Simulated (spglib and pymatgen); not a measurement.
**BeH$_{2}$O$_{2}$: one structure**

Data:

```xyz
20
Lattice="4.4652 0.0000 0.0000 0.0000 4.6113 0.0000 0.0000 0.0000 6.9585" Properties=species:S:1:pos:R:3 pbc="T T T"
Be     4.2807     0.8907     6.0746
Be     2.4172     3.7206     2.5953
Be     2.0481     1.4149     0.8839
Be     0.1845     3.1964     4.3632
H      3.2405     2.7409     6.4201
H      3.4573     1.8705     2.9409
H      1.0079     4.1761     0.5384
H      1.2247     0.4352     4.0176
H      2.8603     4.2084     4.9700
H      3.8376     0.4030     1.4907
H      0.6276     2.7087     1.9885
H      1.6050     1.9027     5.4678
O      3.6839     2.8107     3.0974
O      3.0140     1.8006     6.5766
O      1.4512     4.1063     3.8611
O      0.7814     0.5050     0.3819
O      3.7491     4.1377     5.3817
O      2.9488     0.4736     1.9025
O      1.5165     2.7793     1.5768
O      0.7161     1.8320     5.0561
```

**Question.** What is the symmetry of this crystal? Give space group, standard cell and sites.

**Answer.** Orthorhombic, point group 222, Pearson symbol oP20; the primitive cell holds 20 atoms. Sites, in one of the equivalent choices of origin:

Space group P2₁2₁2₁ (No. 19); a = 4.4652 Å, b = 4.6113 Å, c = 6.9585 Å, α = β = γ = 90.00°

| atom | site | symmetry | x | y | z |
|---|---|---|---|---|---|
| Be | 4a | 1 | 0.4587 | 0.3068 | 0.1270 |
| H | 4a | 1 | 0.2743 | 0.0944 | 0.5774 |
| H | 4a | 1 | 0.1406 | 0.5874 | 0.2858 |
| O | 4a | 1 | 0.1750 | 0.1095 | 0.0549 |
| O | 4a | 1 | 0.6604 | 0.1027 | 0.2734 |

Structure: Materials Project mp-697136, relaxed with DFT. Worked out with spglib and pymatgen to 0.01 Å.
